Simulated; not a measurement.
# Stack of 1T-PtSTe under honeycomb ZnS, unshifted in a perpendicular field, part 2 of 3

Wanted: the out-of-plane response of the stack of 1T-PtSTe under honeycomb ZnS, unshifted. A positive field points along +c.

Plane-wave DFT, PBEsol-D3(BJ), built-in PAW (the session's first sound run).

So far. Step 2 (Relaxing the slab): The lattice constant a goes from 3.843 to 3.759 Å.

### Step 3. Single point, field 0, start network

A sawtooth potential applies the field, turning back in the middle of the vacuum. With the dipole correction the typed value is the field outside the slab. The induced dipole is small, so the SCF threshold is tight.

The cell differs from the one that the last finished run ended in (c 41.638 → 23.527 Å).

Contents of input.yaml:

```yaml
crystal:
  lattice:
    - [3.7592816916, 0.0, 0.0]
    - [-1.8796408458, 3.2556334449, 0.0]
    - [0.0, 0.0, 23.5266001039]
  atoms:
    - { symbol: Te, position: [0.6666666667, 0.3333333333, 0.3825457125] }
    - { symbol: Pt, position: [0.0, 0.0, 0.4444174931] }
    - { symbol: S, position: [0.3333333333, 0.6666666667, 0.4926702657] }
    - { symbol: S, position: [0.6666666667, 0.3333333333, 0.6174542875] }
    - { symbol: Zn, position: [0.3333333333, 0.6666666667, 0.5958736996] }
kpoints:
  mp_grid: { grid: [12, 12, 1] }
  band_path:
    path: [[0, 0, 0], [0.5, 0, 0], [0.33333333, 0.33333333, 0], [0, 0, 0]]
    npoints: 16
hamiltonian:
  xc: pbesol
  dispersion: d3bj
scf:
  occupations: { method: fermi_dirac, width: 0.02585 }
  convergence: { dr2_threshold: 1.0e-10 }
efield:
  axis: 3
  dipole_correction: true
  ramp_position: 0.97
  ramp_width: 0.06
  amplitude: 0
output:
  dos: { projected: true, e_range: [-6, 5] }
  bader: true
  write_potential: true
  write_density: true
  volumetric_format: npy
  elf: true
```

Command:

```bash
$ dft run input.yaml --threads 4 --pin off --max-ram 6144MiB --backend cpu --events-out ev --progress --plain --runs-dir out
```

Numbers of over 12 decimals in the logs are rounded to 6 here.

The program printed:

```text
[...]
Crystal: 5 atoms, lattice volume = 287.938 Å³
Basis set: ecut = 420 eV, 5671 PW (Γ)
Bands: 35, of which v1, the nominal top of the filled ones, is band 29 counted from 1 (28 counted from 0)
Symmetry: 6 space group operations
[...]
k-points: 19 of 144 (time reversal used)
[...]
SCF iter   1: F=—  HF=-24339.429663 eV  |F-HF|=—  |Δ(HF+E_count)|=         —  Δρ=2.69e-3  dr2=9.43e-2  ethr=1.77e-3  p=-0.136 e·Å  D=-8.53e-2 V/Å  ΔV_dip=2.01 eV  dr2_dipole=2.69e-2  V_vac-E_F(+/−)=6.43/4.42 eV  ⟨swp⟩=11.1  Hψ=3675  notcnv=0
efield: sawtooth ramp at fractional position 0.9700 (set: `efield.ramp_position`, or a place that a band, a saddle search or an elastic batch's reference lends), width 0.0600; the density the first Hamiltonian is built on has a dipole p = -0.136 e·Å; the dipole correction subtracts the counter field D = -8.53e-2 V/Å, which shifts the + side's vacuum level by +2.01 eV against the − side's; the planar-averaged density in the ramp window peaks in size at 9.9e-6 e/Å³
[...]
SCF iter   2: F=—  HF=-24339.467395 eV  |F-HF|=—  |Δ(HF+E_count)|=   3.77e-2  Δρ=4.29e-3  dr2=6.64e-1  ethr=1.63e-4  p=-0.188 e·Å  D=-1.18e-1 V/Å  ΔV_dip=2.78 eV  dr2_dipole=1.98e-1  V_vac-E_F(+/−)=6.57/3.78 eV  ⟨swp⟩=3.8  Hψ=1439  notcnv=0  defer=19
[...]
SCF iter  12: F=-24339.419642 eV  HF=-24339.419642 eV  |F-HF|=1.82e-11  |Δ(HF+E_count)|=   1.49e-9  Δρ=7.45e-8  dr2=4.19e-11  ethr=1.00e-12  p=-0.160 e·Å  D=-1.01e-1 V/Å  ΔV_dip=2.37 eV  dr2_dipole=6.18e-12  V_vac-E_F(+/−)=6.47/4.10 eV  ⟨swp⟩=11.6  Hψ=1976  notcnv=0
SCF 1 converged in 12 iterations: F = -24339.419642 eV  dr2 = 4.19e-11
[...]
NSCF: frozen V_eff on 49 k-points
efield: sawtooth ramp at fractional position 0.9700 (kept from the solve that this one continues, or follows in the run), width 0.0600; the density the first Hamiltonian is built on has a dipole p = -0.160 e·Å; the dipole correction subtracts the counter field D = -1.01e-1 V/Å, which shifts the + side's vacuum level by +2.37 eV against the − side's; the planar-averaged density in the ramp window peaks in size at 3.7e-6 e/Å³
[...]
SCF converged after 12 iterations
Free energy (F): -24339.419642 eV
[...]
Internal energy: -24339.417792 eV  (E = F + TS)
E sigma→0 (E₀):  -24339.418717 eV
Entropy (-TS):   -0.001851 eV (-0.370 meV/atom)
Fermi energy:    0.156800 eV
Dipole field:    D = -0.100666 V/Å  (p = -0.160185 e·Å, saw-weighted, corrected)
Work function:   Φ+ = 6.4691 eV   Φ− = 4.1008 eV
Levels:          The Fermi level and band energies are counted from a zero that moves with the ramp; work functions are not
[...]
--- Band table (eV; the first three rows and the last of 19) ---
  k-point 0: bands = [... 25 lower, -0.8465, -0.2250, 0.2164, 0.2164, 2.2881, 2.2881, 3.2909, 3.5499, ... 2 higher]
  k-point 1: bands = [... 25 lower, -0.8695, -0.2871, -0.0106, 0.0985, 1.7183, 2.1481, 3.5218, 3.9757, ... 2 higher]
  k-point 2: bands = [... 25 lower, -1.0965, -1.0068, -0.2001, -0.0236, 0.8751, 1.8976, 3.9754, 4.6618, ... 2 higher]
  k-point 18: bands = [... 25 lower, -2.4776, -2.1944, -1.7920, -0.5042, 0.0281, 1.6219, 4.4423, 5.4289, ... 2 higher]
--- Bader charges: 5 sites ---
  site symbol  charge [e]  shift [e]
     0     Te      0.3053     0.0013
     1     Pt     -0.0600     0.0054
     2      S     -0.3277     0.0041
     3      S     -0.7627     0.0057
     4     Zn      0.8451     0.0057
  estimated error of the sums over rays = 4.2e-4 e
```

It took 26 s on 4 threads of Arm Neoverse V1, shared host; peak memory 0.78 GiB.

Reading the cycles: dr2 is the Hartree energy of the density residual (eV), the measure of convergence; HF is the Harris–Foulkes estimate of the energy, which meets the free energy F at convergence.

This step gave:

| Quantity | Value |
| --- | --- |
| energy at zero smearing | -24339.4187 eV |
| work function, upper face | 6.469 eV |
| work function, lower face | 4.101 eV |
| dipole along the normal | -0.1602 e·Å |
| step between the vacuum levels | 2.368 eV |

Running mean over a fixed 2.8 Å (it still follows the layers) of the planar mean; the ramp of the sawtooth is left out. Table of electron's electrostatic potential energy less the Fermi level by z:

| z (Å) | electron's electrostatic potential energy less the Fermi level (eV) |
| --- | --- |
| 3 | 4.10 |
| 4 | 4.10 |
| 5 | 4.09 |
| 6 | 4.01 |
| 7 | 2.77 |
| 8 | 0.657 |
| 9 | -4.04 |
| 10 | -7.74 |
| 11 | -8.10 |
| 12 | -3.18 |
| 13 | -2.28 |
| 14 | -3.08 |
| 15 | -1.73 |
| 16 | 3.65 |
| 17 | 6.29 |
| 18 | 6.46 |
| 19 | 6.47 |
| 20 | 6.47 |

The density of states has structure finer than the step of the table below, so its rows give means over 0.25 eV, whole bins alone (the curve runs from -6 to 1.99 eV). Peaks (eV: height): -5.970: 20.3, -5.920: 26.2, -5.860: 18.2, -5.700: 18.8, -5.450: 16.7, -0.620: 15.0, 0.590: 16.3.

Density of states against energy, zero at the Fermi level; means over each step:

energy (eV), density of states (states/eV a cell) and a bar:
```
    -5.75       10.4 ##############################
    -5.50        7.9 ######################
    -5.25        1.9 ####
    -5.00        4.5 ############
    -4.75        2.7 ######
    -4.50        2.1 ####
    -4.25        3.7 #########
    -4.00        1.8 ###
    -3.75        4.9 #############
    -3.50        4.2 ###########
    -3.25        4.7 ############
    -3.00        2.7 ######
    -2.75        4.1 ###########
    -2.50        3.9 ##########
    -2.25        4.0 ##########
    -2.00        3.6 #########
    -1.75        4.9 #############
    -1.50        3.8 #########
    -1.25        2.5 #####
    -1.00        1.4 ##
    -0.75        3.5 #########
    -0.50        4.9 #############
    -0.25        1.7 ###
     0.00        1.1 #
     0.25        0.7 
     0.50        3.7 #########
     0.75        2.0 ####
     1.00        1.8 ###
     1.25        2.8 ######
     1.50        4.1 ###########
     1.75        0.9 #
```

Projected DOS per atom over height of the atomic layer and energy from the Fermi level. Layers: Te Pt S Zn S from below.

Ten even steps from '_' (0.0 states/eV) to '@' (9.6 states/eV), each cell a mean:
```
__________
..________
__________
__________
__________
__________
________..
________--
__________
________..
____..__..
__..______
....______
__..______
__::______
__::______
__..______
__..______
__..______
__..______
__..__::__
__::..@@__
```
Columns: height of the atomic layer (Å) from 9 to 14.5 (not evenly spaced); rows upwards: energy from the Fermi level (eV) from -5.96 to 1.96.

The electronic bands at the labelled points (eV, zero at the Fermi level):

| point | band 26 | band 27 | band 28 | band 29 | band 30 | band 31 | band 32 | band 33 |
| --- | --- | --- | --- | --- | --- | --- | --- | --- |
| Γ | -1.00 | -0.38 | 0.06 | 0.06 | 2.13 | 2.13 | 3.13 | 3.39 |
| halfway | -1.68 | -1.50 | -0.74 | -0.61 | 0.50 | 1.61 | 4.12 | 4.37 |
| M | -2.91 | -2.63 | -1.47 | -0.56 | 1.19 | 1.71 | 3.18 | 4.31 |
| halfway | -2.70 | -2.22 | -1.96 | -0.59 | 0.48 | 1.42 | 3.85 | 5.22 |
| K | -2.63 | -2.35 | -1.95 | -0.66 | -0.13 | 1.47 | 4.29 | 5.27 |
| halfway | -1.82 | -1.67 | -1.33 | -0.42 | 0.60 | 0.96 | 4.64 | 4.88 |
| Γ | -1.00 | -0.38 | 0.06 | 0.06 | 2.13 | 2.13 | 3.13 | 3.39 |

Electrostatic potential energy in the ca plane at fractional y = 0.333, with atoms of Te and S within 0.2 Å of it. With pseudopotentials it is smooth inside the atoms' cores, unlike the true potential.

Values in eV, 6 rows by 16 columns, each cell a mean:
```
  5   5   5   5   3 -10 -13  -1   3   4   3 -11   0   6   6   6
  5   5   5   5   2  -6  -2  -4   4   5  -1 -22 -10   6   6   6
  5   5   5   5   2  -8  -5  -3   4   5   0 -21  -8   6   6   6
  5   5   5   5   4  -6 -10  -1   2   4   3  -5   2   6   6   6
  5   5   5   5   4   2   0  -5  -3   2   2   0   5   6   6   6
  5   5   5   5   4   1  -1  -4  -1   3   2   1   4   6   6   6
```
Columns run along c (16.0 Å, from fractional 0.13 to 0.81 of the cell; values clipped at the 3rd and 97th percentile), rows up along a (3.8 Å). Atoms in or near the plane, at fractional coordinates: Te at (0.38, 0.67), S at (0.62, 0.67).

Valence density in the ca plane at fractional y = 0.333, with atoms of Te and S within 0.2 Å of it. It is the smooth field of the valence electrons, not physical close to the nuclei.

Ten steps, logarithmic in the rise over the least value, from '0' (0 e/Å³) to '9' (13 e/Å³), each cell a mean:
```
00000000000001233332221111001233321000000000
00000000000012357753211000001344443100000000
00000000000012489973210000001344343200000000
00000000000012489973210000001343343200000000
00000000000012368753211000001344443100000000
00000000000001234432221111001233332100000000
00000000000000122222222221101122211000000000
00000000000000011122333322111122110000000000
00000000000000011123333322111122110000000000
00000000000000112222332221101122210000000000
```
Columns run along c (16.0 Å, from fractional 0.13 to 0.81 of the cell), rows up along a (3.8 Å). Atoms in or near the plane, at fractional coordinates: Te at (0.38, 0.67), S at (0.62, 0.67).

ELF in the ca plane at fractional y = 0.333, with atoms of Te and S within 0.2 Å of it. It is the smooth field of the valence electrons, not physical close to the nuclei.

Ten even steps from '0' (0.00) to '9' (0.91), each cell a mean:
```
00000000000000247876555432222101367888753100
00000000000002478864234531100002588889986310
00000000000013589851003431000003787238997420
00000000000013589851003431000003787228997420
00000000000002478864224431000002688779986310
00000000000001257876555432222101368888763100
00000000000000013455554322455311134555321000
00000000000000000112233333577531122221100000
00000000000000000011223333577631112211000000
00000000000000012455554322455421123444310000
```
Columns run along c (16.0 Å, from fractional 0.07 to 0.75 of the cell), rows up along a (3.8 Å). Atoms in or near the plane, at fractional coordinates: Te at (0.38, 0.67), S at (0.62, 0.67).

The work function of the upper face is 6.47 eV.

### Step 4. Single point, field 0.03 V/Å

input.yaml: that of step 3 with these lines changed.

```diff
@@ -27,6 +27,4 @@
   ramp_width: 0.06
-  amplitude: 0
+  amplitude: 0.03
 output:
-  dos: { projected: true, e_range: [-6, 5] }
-  bader: true
   write_potential: true
@@ -34,2 +32 @@
   volumetric_format: npy
-  elf: true
```

The program printed:

```text
[...]
Crystal: 5 atoms, lattice volume = 287.938 Å³
Basis set: ecut = 420 eV, 5671 PW (Γ)
Bands: 35, of which v1, the nominal top of the filled ones, is band 29 counted from 1 (28 counted from 0)
Symmetry: 6 space group operations
[...]
k-points: 19 of 144 (time reversal used)
[...]
k-point 0: bands = [... 25 lower, -0.8511, -0.2269, 0.2144, 0.2144, 2.2831, 2.2831, 3.2594, 3.5470, ... 2 higher]
  k-point 1: bands = [... 25 lower, -0.8741, -0.2888, -0.0129, 0.0966, 1.7133, 2.1431, 3.4810, 3.9737, ... 2 higher]
  k-point 2: bands = [... 25 lower, -1.0988, -1.0112, -0.2021, -0.0263, 0.8701, 1.8926, 3.9222, 4.6565, ... 2 higher]
  k-point 18: bands = [... 25 lower, -2.4808, -2.1999, -1.7958, -0.5047, 0.0224, 1.6167, 4.4328, 5.4236, ... 2 higher]
[key lines of the parts left out:]
SCF converged after 16 iterations
Free energy (F): -24339.415079 eV
Fermi energy:    0.153542 eV
Dipole field:    D = -0.090530 V/Å  (p = -0.144056 e·Å, saw-weighted, corrected)
```

Wall time 16 s (4 threads); peak memory 0.7 GiB.

The dipole is -0.144 e·Å, 0.0161 e·Å from its value without field.

### Step 5. Atoms held, field -0.03 V/Å

input.yaml: that of step 4 with these lines changed.

```diff
@@ -27,3 +27,3 @@
   ramp_width: 0.06
-  amplitude: 0.03
+  amplitude: -0.03
 output:
```

The program printed:

```text
[...]
Crystal: 5 atoms, lattice volume = 287.938 Å³
Basis set: ecut = 420 eV, 5671 PW (Γ)
Bands: 35, of which v1, the nominal top of the filled ones, is band 29 counted from 1 (28 counted from 0)
Symmetry: 6 space group operations
[...]
k-points: 19 of 144 (time reversal used)
[...]
k-point 0: bands = [... 25 lower, -0.8420, -0.2233, 0.2182, 0.2182, 2.2930, 2.2930, 3.3197, 3.5526, ... 2 higher]
  k-point 1: bands = [... 25 lower, -0.8651, -0.2856, -0.0085, 0.1004, 1.7233, 2.1530, 3.5597, 3.9773, ... 2 higher]
  k-point 2: bands = [... 25 lower, -1.0943, -1.0025, -0.1982, -0.0211, 0.8800, 1.9026, 4.0254, 4.6650, ... 2 higher]
  k-point 18: bands = [... 25 lower, -2.4744, -2.1889, -1.7883, -0.5039, 0.0338, 1.6271, 4.4516, 5.4340, ... 2 higher]
[key lines of the parts left out:]
SCF converged after 16 iterations
Free energy (F): -24339.424690 eV
Fermi energy:    0.159920 eV
Dipole field:    D = -0.110796 V/Å  (p = -0.176304 e·Å, saw-weighted, corrected)
```

Elapsed: 15 s, on 4 threads; peak memory 0.7 GiB; 60 s of CPU time.

The dipole is -0.176 e·Å, -0.0161 e·Å from its value without field.

### Step 6. Atoms held, field 0.15 V/Å

input.yaml: that of step 5 with these lines changed.

```diff
@@ -25,5 +25,5 @@
   dipole_correction: true
-  ramp_position: 0.97
-  ramp_width: 0.06
-  amplitude: -0.03
+  ramp_position: 0.9469
+  ramp_width: 0.0922
+  amplitude: 0.15
 output:
```

The program printed:

```text
[...]
Crystal: 5 atoms, lattice volume = 287.938 Å³
Basis set: ecut = 420 eV, 5671 PW (Γ)
Bands: 35, of which v1, the nominal top of the filled ones, is band 29 counted from 1 (28 counted from 0)
Symmetry: 6 space group operations
[...]
k-points: 19 of 144 (time reversal used)
[...]
k-point 0: bands = [... 25 lower, -0.8372, -0.2027, 0.2383, 0.2383, 2.2953, 2.2953, 3.1320, 3.5657, ... 2 higher]
  k-point 1: bands = [... 25 lower, -0.8600, -0.2637, 0.0097, 0.1203, 1.7254, 2.1553, 3.3135, 3.9899, ... 2 higher]
  k-point 2: bands = [... 25 lower, -1.0760, -0.9966, -0.1786, -0.0051, 0.8824, 1.9049, 3.7035, 4.5818, ... 2 higher]
  k-point 18: bands = [... 25 lower, -2.4619, -2.1896, -1.7789, -0.4748, 0.0318, 1.6280, 4.4268, 5.4331, ... 2 higher]
[key lines of the parts left out:]
SCF converged after 16 iterations
Free energy (F): -24339.401668 eV
Fermi energy:    0.172115 eV
Dipole field:    D = -0.049904 V/Å  (p = -0.079410 e·Å, saw-weighted, corrected)
```

Run time: 16 s. Hardware: 4 threads; peak memory 0.7 GiB; 61 s of CPU time.

The dipole is -0.0794 e·Å, 0.0808 e·Å from its value without field.

### Step 7. Atoms held, field 0.25 V/Å

input.yaml: that of step 6 with these lines changed.

```diff
@@ -27,3 +27,3 @@
   ramp_width: 0.0922
-  amplitude: 0.15
+  amplitude: 0.25
 output:
```

The program printed:

```text
[...]
Crystal: 5 atoms, lattice volume = 287.938 Å³
Basis set: ecut = 420 eV, 5671 PW (Γ)
Bands: 35, of which v1, the nominal top of the filled ones, is band 29 counted from 1 (28 counted from 0)
Symmetry: 6 space group operations
[...]
k-points: 19 of 144 (time reversal used)
[...]
k-point 0: bands = [... 25 lower, -0.8432, -0.2004, 0.2399, 0.2399, 2.2881, 2.2881, 2.9490, 3.5509, ... 2 higher]
  k-point 1: bands = [... 25 lower, -0.8658, -0.2609, 0.0106, 0.1219, 1.7180, 2.1481, 3.0973, 3.8930, ... 2 higher]
  k-point 2: bands = [... 25 lower, -1.0749, -1.0020, -0.1772, -0.0052, 0.8750, 1.8976, 3.4488, 4.3533, ... 2 higher]
  k-point 18: bands = [... 25 lower, -2.4638, -2.1984, -1.7824, -0.4681, 0.0222, 1.6199, 4.4037, 5.4216, ... 2 higher]
[key lines of the parts left out:]
SCF converged after 15 iterations
Free energy (F): -24339.396427 eV
Fermi energy:    0.169488 eV
Dipole field:    D = -0.015956 V/Å  (p = -0.025390 e·Å, saw-weighted, corrected)
```

The job ended after 16 s (4 threads; peak memory 0.7 GiB).

The dipole is -0.0254 e·Å, 0.135 e·Å from its value without field.

### Step 8. Atoms held, field -0.25 V/Å

input.yaml: that of step 7 with these lines changed.

```diff
@@ -27,4 +27,6 @@
   ramp_width: 0.0922
-  amplitude: 0.25
+  amplitude: -0.25
 output:
+  dos: { projected: true, e_range: [-6, 5] }
+  bader: true
   write_potential: true
@@ -32 +34,2 @@
   volumetric_format: npy
+  elf: true
```

The program printed:

```text
[...]
Crystal: 5 atoms, lattice volume = 287.938 Å³
Basis set: ecut = 420 eV, 5671 PW (Γ)
Bands: 35, of which v1, the nominal top of the filled ones, is band 29 counted from 1 (28 counted from 0)
Symmetry: 6 space group operations
[...]
k-points: 19 of 144 (time reversal used)
[...]
k-point 18: bands = [... 25 lower, -2.4646, -2.1614, -1.7737, -0.5161, 0.0628, 1.6520, 4.5063, 5.4547, ... 2 higher]
--- Bader charges: 5 sites ---
  site symbol  charge [e]  shift [e]
     0     Te      0.3244     0.0013
     1     Pt     -0.0612     0.0054
     2      S     -0.3304     0.0041
     3      S     -0.7770     0.0057
     4     Zn      0.8441     0.0057
  estimated error of the sums over rays = 4.2e-4 e
[key lines of the parts left out:]
SCF converged after 15 iterations
Free energy (F): -24339.476458 eV
Fermi energy:    0.167626 eV
Dipole field:    D = -0.184902 V/Å  (p = -0.294225 e·Å, saw-weighted, corrected)
```

Wall time 27 s (4 threads); peak memory 0.77 GiB.

The dipole is -0.294 e·Å, -0.134 e·Å from its value without field.

### Step 9. Response, atoms held

This step: plane-wave DFT, PBEsol-D3(BJ), built-in PAW; response to a field along the normal, atoms held.

The dipoles give the slope, and the difference of two potentials shows where the field is screened.

This step gave:

```yaml
equivalent_conductor_thickness_p_eps_0ae: 7.946 Å
distance_between_the_outer_atoms: 5.527 Å
```

The dipole of the cell by applied field:

| applied field (V/Å) | dipole of the cell (e·Å) |
| --- | --- |
| -0.250 | -0.294 |
| -0.030 | -0.176 |
| 0.000 | -0.160 |
| 0.030 | -0.144 |
| 0.150 | -0.0794 |
| 0.250 | -0.0254 |

Local field over the applied field, running mean. From the potentials at -0.03 and 0.03 V/Å; running mean over 2.5 Å. The local field over applied field by z:

| z (Å) | local field over applied field |
| --- | --- |
| 4.5 | 0.996 |
| 5.0 | 0.989 |
| 5.5 | 0.972 |
| 6.0 | 0.931 |
| 6.5 | 0.846 |
| 7.0 | 0.709 |
| 7.5 | 0.541 |
| 8.0 | 0.364 |
| 8.5 | 0.202 |
| 9.0 | 0.0846 |
| 9.5 | 0.0251 |
| 10.0 | 0.00227 |
| 10.5 | -5.2e-4 |
| 11.0 | 0.00888 |
| 11.5 | 0.0225 |
| 12.0 | 0.0290 |
| 12.5 | 0.0257 |
| 13.0 | 0.0259 |
| 13.5 | 0.0331 |
| 14.0 | 0.0579 |
| 14.5 | 0.143 |
| 15.0 | 0.293 |
| 15.5 | 0.470 |
| 16.0 | 0.650 |
| 16.5 | 0.812 |
| 17.0 | 0.919 |
| 17.5 | 0.971 |
| 18.0 | 0.990 |
| 18.5 | 0.997 |
| 19.0 | 0.999 |

Electrons, planar mean, per unit field. Induced electron density against z:

| z (Å) | induced electron density (e/Å³ per V/Å) |
| --- | --- |
| 4.5 | 1.9e-5 |
| 5.0 | 5.2e-5 |
| 5.5 | 1.4e-4 |
| 6.0 | 3.5e-4 |
| 6.5 | 8.4e-4 |
| 7.0 | 0.00183 |
| 7.5 | 0.00304 |
| 8.0 | 0.00283 |
| 8.5 | 0.00116 |
| 9.0 | 8.6e-4 |
| 9.5 | 1.7e-4 |
| 10.0 | -7.6e-5 |
| 10.5 | -4.5e-4 |
| 11.0 | 1.3e-4 |
| 11.5 | -1.6e-4 |
| 12.0 | -2.8e-4 |
| 12.5 | -9.3e-5 |
| 13.0 | 4.6e-4 |
| 13.5 | 3.6e-4 |
| 14.0 | -8.3e-4 |
| 14.5 | -3.3e-4 |
| 15.0 | -0.00228 |
| 15.5 | -0.00374 |
| 16.0 | -0.00246 |
| 16.5 | -0.00107 |
| 17.0 | -3.9e-4 |
| 17.5 | -1.3e-4 |
| 18.0 | -4.2e-5 |
| 18.5 | -1.3e-5 |
| 19.0 | -3.8e-6 |

By hand: between -0.03 and 0.03 V/Å the dipole changes by 0.03225 e·Å, a slope of 0.5375 e·Å²/V. A perfect conductor of thickness t has p = ε₀AEt, so t = 180.95 × 0.5375 / 12.239 = 7.95 Å (e/ε₀ = 180.95 V·Å, A in Å²).

The induced dipole is that of a conductor 7.95 Å thick.

(Continued in part 3 of 3.)

[Logs are printed without paths, hosts, clocks, repeated set-up lines and the standing remarks that a program may print on its own settings, such as how far it seeks lower states.]

[Hosts, paths, dates, database ids (printed as entryN), source tags and the programs' standing remarks are cut or masked in the printed files.]

[Maps of the electrostatic potential energy from the program leave out the sawtooth potential of an applied field or a dipole correction, so their vacuum need not be flat; planar profiles and work functions include it.]

[The density of states shown here was stored with 400 of the rows of the run's finer table, so its peaks can read low, often by over a quarter, or be missed, and its means over a window can be off by a tenth or more.]
